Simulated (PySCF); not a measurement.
Gas-phase reaction: 4 SnH2 + O2 = 2 SnH4 + Sn2O2

Energies from PySCF, thermal terms from the rigid-rotor harmonic-oscillator model, ideal gas at 1 bar. † marks an energy on the PBE0/def2-TZVP geometry and frequencies. Open shells (unrestricted): O2 (multiplicity 3); the rest are closed-shell singlets. B3LYP is the form with VWN-RPA correlation. Sn: scalar-relativistic def2 core potential, no spin-orbit coupling. SnH2, Sn2O2: computed as isolated molecules; such fragments, hydroxides, amides, oligomers or adducts are transient or little studied in the gas.

```csv
level,"ΔH°(298 K), kJ"
B3LYP/def2-TZVP†,[?]
BLYP/def2-TZVP†,-780
M06-2X/def2-TZVP†,[?]
PBE0/def2-QZVP†,-852
PBE0/def2-SVP†,-780
ωB97M-V/def2-TZVP†,[?]
```

### Question
Complete the blanks.

### Answer

- B3LYP/def2-TZVP†, ΔH°(298 K), kJ: -803
- M06-2X/def2-TZVP†, ΔH°(298 K), kJ: -895
- ωB97M-V/def2-TZVP†, ΔH°(298 K), kJ: -870
